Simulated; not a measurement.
A self-consistent single point of RuSi (P2_13, 8 atoms in the cell) with the unnamed code.

Level of theory: PBE with spin-orbit coupling (plane waves, PAW; the unnamed code).

```
RuSi
1.0
    4.59613     0.00000     0.00000
    0.00000     4.59613     0.00000
    0.00000     0.00000     4.59613
Si Ru
4 4
Direct
  0.16200   0.33800   0.66200
  0.66200   0.16200   0.33800
  0.83800   0.83800   0.83800
  0.33800   0.66200   0.16200
  0.87200   0.62800   0.37200
  0.37200   0.87200   0.62800
  0.12800   0.12800   0.12800
  0.62800   0.37200   0.87200
```

Reference input (self-consistent single point, DFT, PBE, plane waves, default PAW files): basis.ecutwfc = 30.9 Ry; kpoints.mp_grid.grid = 7 7 7; hamiltonian.xc = pbe; hamiltonian.pseudopotentials = {kind: paw} (the program's default PAW files); scf.occupations.method = fermi_dirac; scf.occupations.width = 0.0037 Ry. This run's input differs from it in these lines:

Input for the unnamed code:
```diff
@@ -22,2 +22,5 @@
   pseudopotentials: { kind: paw }
+magnetization:
+  noncollinear: true
+  spin_orbit: true
 scf:
```

Output, abridged:

```
SCF iter   1: F=—  HF=-26072.360145 eV  |F-HF|=—  |Δ(HF+E_count)|=         —  Δρ=1.22e-1  dr2=1.57e1  dr2_m=0.00e0 (ungated)  ethr=3.10e-3  |M|=0.00e0 ∫|m|=0.00e0 μB  |m|>n=0.0e0 m-floor=0.0e0 τ_xc=0.0e0  β_m=0.30  ⟨swp⟩=6.0  Hψ=10243  notcnv=0  defer=17
all-band conjugate gradients solve this SCF's bands
preconditioner: auto → Resta (q_TF=auto, 2.642 Å⁻¹)
   [... lines left out ...]
SCF iter   7: F=—  HF=-26068.608701 eV  |F-HF|=—  |Δ(HF+E_count)|=   2.35e-4  Δρ=2.30e-5  dr2=5.28e-7  dr2_m=0.00e0 (ungated)  ethr=1.33e-8  |M|=0.00e0 ∫|m|=0.00e0 μB  |m|>n=0.0e0 m-floor=0.0e0 τ_xc=0.0e0  β_m=0.97  ⟨swp⟩=2.6  Hψ=3678  notcnv=0  defer=140
SCF iter   8: F=-26068.608701 eV  HF=-26068.608701 eV  |F-HF|=1.94e-9  |Δ(HF+E_count)|=   5.81e-8  Δρ=3.19e-6  dr2=8.92e-9  dr2_m=0.00e0 (ungated)  ethr=1.25e-10  |M|=0.00e0 ∫|m|=0.00e0 μB  |m|>n=0.0e0 m-floor=0.0e0 τ_xc=0.0e0  ⟨swp⟩=11.8  Hψ=9325  notcnv=0
SCF 1 converged in 8 iterations: F = -26068.608701 eV  dr2 = 8.92e-9
Magnetization: |M| = 0.0000 μB,  M = (+0.0000, +0.0000, +0.0000) μB
Absolute magnetization: 0.0000 μB (∫|m|)
  site 0: m = (+0.0000, +0.0000, +0.0000) μB, |m| = 0.0000 μB  (R = 0.95 Å)
  site 1: m = (+0.0000, +0.0000, +0.0000) μB, |m| = 0.0000 μB  (R = 0.95 Å)
  site 2: m = (+0.0000, +0.0000, +0.0000) μB, |m| = 0.0000 μB  (R = 0.95 Å)
  site 3: m = (+0.0000, +0.0000, +0.0000) μB, |m| = 0.0000 μB  (R = 0.95 Å)
  site 4: m = (+0.0000, +0.0000, +0.0000) μB, |m| = 0.0000 μB  (R = 0.95 Å)
  site 5: m = (+0.0000, +0.0000, +0.0000) μB, |m| = 0.0000 μB  (R = 0.95 Å)
  site 6: m = (+0.0000, +0.0000, +0.0000) μB, |m| = 0.0000 μB  (R = 0.95 Å)
  site 7: m = (+0.0000, +0.0000, +0.0000) μB, |m| = 0.0000 μB  (R = 0.95 Å)
Free energy (F): -26068.608701 eV
   [... lines left out ...]
Fermi energy:    19.934093 eV
   [... lines left out ...]
  atom   8  Ru     0.46833920    -0.46833920    -0.46833920
--- Stress (GPa, compression-positive) ---
       27.186299       0.000000      -0.000000
        0.000000      27.186299       0.000000
       -0.000000       0.000000      27.186299
  P = ⅓ Tr σ = 27.1863 GPa (271.863 kbar)
  The stress holds the Pulay correction. Without it, at fixed plane waves, as pw.x and ABINIT print it: P = 27.1152 GPa
```

The run converged in 8 iterations. Against the reference run the pressure hardly changes (27.18 to 27.19 GPa) and the largest force moves little (0.809 to 0.811 eV/Å).

The starting cell has typed, rounded lattice constants, without a prior relaxation at this level. Its lattice was rescaled by a random factor within 2.5 % of one. With a pressure of about 27 GPa the cell is away from its equilibrium volume at this level. The unnamed code's pressure includes its estimate of the finite-basis (Pulay) stress.

Cost on one core of a shared machine: roughly 70 s.
